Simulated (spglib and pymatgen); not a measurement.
```cif
data_Co4Er4Ge4
_chemical_formula_sum 'Er4 Co4 Ge4'
_space_group_name_H-M_alt 'Pnma'
_space_group_IT_number 62
_space_group_name_Hall '-P 2ac 2n'
_cell_length_a 6.81273
_cell_length_b 4.19349
_cell_length_c 7.04693
_cell_angle_alpha 90.000
_cell_angle_beta 90.000
_cell_angle_gamma 90.000
loop_
_atom_site_label
_atom_site_type_symbol
_atom_site_symmetry_multiplicity
_atom_site_Wyckoff_symbol
_atom_site_fract_x
_atom_site_fract_y
_atom_site_fract_z
_atom_site_occupancy
Er1 Er 4 c 0.01306 0.25000 0.19777 1
Co1 Co 4 c 0.15330 0.75000 0.43567 1
Ge1 Ge 4 c 0.20320 0.25000 0.60255 1
```

**Question.** Do the factor-group analysis of the Γ-point phonons.

**Answer.** Point group mmm, 12 atoms in the primitive cell, 36 modes. Γ = 6Ag + 3B1g + 6B2g + 3B3g + 3Au + 6B1u + 3B2u + 6B3u. Acoustic: B1u + B2u + B3u. IR active: 5B1u + 2B2u + 5B3u. Raman active: 6Ag + 3B1g + 6B2g + 3B3g. Silent: 3Au. (Labels as in phonopy's character tables, standard setting.)

Structure: Materials Project mp-1095692, relaxed with DFT. Analysis: spglib and pymatgen, 0.01 Å.
